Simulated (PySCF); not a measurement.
Gas-phase reaction: 2 Al + 4 HF + 2 H2O ⇌ 2 AlF2OH + 3 H2

Computed with PySCF and rigid-rotor harmonic-oscillator thermochemistry at 1 bar. † marks an energy on the PBE0/def2-TZVP geometry and frequencies; other levels use their own. CCSD(T) freezes the core. Open shells (unrestricted): Al (multiplicity 2); the rest are closed-shell singlets. Spin-orbit splitting is ignored; it lowers the true energy and changes the entropy of Al. AlF2OH: computed as isolated molecules; such fragments, hydroxides, amides, oligomers or adducts are transient or little studied in the gas. CCSD(T) isn't extrapolated to the basis-set limit.

CCSD(T)/def2-SVP† gives ΔH°(298 K) = -1331 kJ.

Q: What do LDA/def2-TZVP†, PBE/def2-SVP, r2SCAN/def2-TZVP† give?

A: LDA/def2-TZVP†: -1399 kJ; PBE/def2-SVP: -1378 kJ; r2SCAN/def2-TZVP†: -1436 kJ. For scale, ΔH°(298 K) is -1331 kJ at this level, -1395 kJ at ωB97M-V/def2-TZVP†, and runs from -2048 to -1281 kJ over the 20 levels computed.
